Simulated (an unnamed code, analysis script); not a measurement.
# Integrating the holding field of Cr

Runs at fixed total moment give both an energy and the field that holds the moment. Check by hand that one is the integral of the other for Cr, and predict a withheld energy.

Calculated with the unnamed code; PBE, PAW set soft_1.

**1. The starting structure**

It takes space group Im-3m (No. 229, cubic). Conventional cell: a = 2.969 Å, b = 2.969 Å, c = 2.969 Å, α = 90.00°, β = 90.00°, γ = 90.00°. Nearest to Cr lie 8 Cr at 2.57 Å.

The cell of this run holds 2 atoms, 2 of them with a starting moment; values «a cell» refer to the cell of the run in question.

**2. One of the runs**

The input, input.yaml:

```yaml
crystal:
  lattice:
    - [2.9688993551, 0.0, 0.0]
    - [0.0, 2.9688993551, 0.0]
    - [0.0, 0.0, 2.9688993551]
  atoms:
    - { symbol: Cr, position: [0.0, 0.0, 0.0], spin: 0.1365 }
    - { symbol: Cr, position: [0.5, 0.5, 0.5], spin: 0.1365 }
magnetization:
  spin_polarized: true
  initial_magnetization: 0.273
  spin_locking: { lock_magnetization: hard }
kpoints:
  mp_grid: { grid: [13, 13, 13] }
hamiltonian:
  xc: pbe
  pseudopotentials: { kind: paw, paw: { folder: soft_1 } }
scf:
  occupations: { method: fermi_dirac, width: 0.1 }
  max_iter: 120
  convergence: { dr2_threshold: 1.0e-08 }
  lower_state_search: "off"
basis:
  ecutwfc: 420.0
```

On the command line:

```sh
$ dft run input.yaml --threads 1 --pin off --max-ram 2560MiB --backend cpu --events-out ev --progress --plain --runs-dir out
```

Numbers of over 12 decimals in the logs are rounded to 6 here.

Output:

```text
Engine: dft, x86_64-unknown-linux-gnu
Pseudopotentials: kind: paw
Pseudopotential: Cr, paw, valence charge 14, recommended cutoff 420 eV (normal), soft_1/Cr.paw
Functional definition: PBE
  parameter kappa = 0.804
  parameter beta = 0.066725
  exchange = pbe_x(kappa = kappa, mu = beta*pi^2/3)
  correlation = pbe_c(beta = beta)
Crystal: 2 atoms, lattice volume = 26.169 Å³
[...]
E_nonlocal   = 83.556680
  E_hartree    = 1099.752023
  E_xc         = -230.332900
  E_vxc        = -293.035597  (∫ρ·V_xc dr)
  E_paw        = -2435.972355  (= ΣΔE_a)
  E_vpaw       = -537.697839  (= ΣTr[D̂ρ^β])
  E_aug_tail   = 0.001198  (compensation charges beyond the density's cutoff)
  E_ewald      = -3459.571505
  E_smearing   = -0.057970  (= −TS)
  E_closure    = 0.000000  (closes the sum)
  Σ components = -6755.224692   (vs F -6755.224692, Δ=0.00e0)
[key lines of the parts left out:]
SCF converged after 9 iterations
Magnetization: 0.2730 μB (14.1365 up, 13.8635 down)
Free energy (F): -6755.224692 eV
Fermi energy:    16.746812 (↑ 16.859397, ↓ 16.634227) eV
```

The job ended after 9.5 s (1 thread of Intel Xeon at 2.50GHz (Skylake/Cascade Lake), shared host; peak memory 0.31 GiB).

**3. The table**

The runs differ in the fixed total moment M alone. Energies count from a run without spin. The field is B = (E_F↑ − E_F↓)/2μB.

| M (μB a cell) | E (meV a cell) | B (T) |
| --- | --- | --- |
| 0.273 | 15.45 | 1945 |
| 0.545 | 60.88 | 3802 |
| 0.818 | 133.92 | 5365 |
| 1.091 | 227.48 | 6388 |
| 1.364 | 333.71 | 7011 |
| 1.636 | 447.64 | 7441 |
| 1.909 | ? | 7773 |
| 2.182 | 692.95 | 8038 |
| 2.455 | 821.72 | 8253 |
| 2.727 | 953.10 | 8432 |
| 3 | 1087.65 | 8595 |

Wanted: E at M = 1.909 μB.

**4. The relation**

Moving δN electrons from the down to the up channel costs (E_F↑ − E_F↓) δN and raises M by 2 μB δN, so dE/dM = (E_F↑ − E_F↓)/2μB = B, and one tesla is 0.05788 meV per μB. Between neighbours the trapezoid rule gives ΔE ≈ ½ (B₁ + B₂) ΔM × 0.05788:

| from M | to M | ΔE by the rule (meV) | ΔE of the runs (meV) |
| --- | --- | --- | --- |
| 0.273 | 0.545 | 45.24 | 45.43 |
| 0.545 | 0.818 | 72.43 | 73.03 |
| 0.818 | 1.091 | 92.86 | 93.56 |
| 1.091 | 1.364 | 105.87 | 106.23 |
| 1.364 | 1.636 | 113.77 | 113.94 |
| 1.636 | 1.909 | 120.20 | ? |
| 1.909 | 2.182 | 124.92 | ? |
| 2.182 | 2.455 | 128.71 | 128.77 |
| 2.455 | 2.727 | 131.35 | 131.38 |
| 2.727 | 3 | 134.54 | 134.55 |

So E(1.909) ≈ 447.64 + ½ × (7441 + 7773) × 0.273 × 0.05788 = 567.8 meV.

**5. What came out**

| Quantity | Value |
| --- | --- |
| predicted energy | 568 meV |
| computed energy | 568 meV |

The rule predicts 567.8 meV, and the run gave 567.9 meV; the trapezoid rule takes B as linear between the points. The field is positive throughout, so E rises with M over the whole range and no moment in it is held without a field. Only parallel starts were used; spin–orbit coupling and spin fluctuations are left out. Energies are free energies at a smearing of 0.1 eV, and with partly filled levels differences shift, at times strongly, as the smearing goes to zero. In doubt: the program's search for lower states was switched off, so a lower magnetic state than those reached may exist.

[Logs and program files are shortened in this print: banners, set-up blocks, solver, clock and traceback lines can be left out without a mark of their own.]

[Logs are printed without paths, hosts, clocks, repeated set-up lines and the standing remarks that a program may print on its own settings, such as how far it seeks lower states.]

[Hosts, paths, dates, database ids (printed as entryN), source tags and the programs' standing remarks are cut or masked in the printed files.]
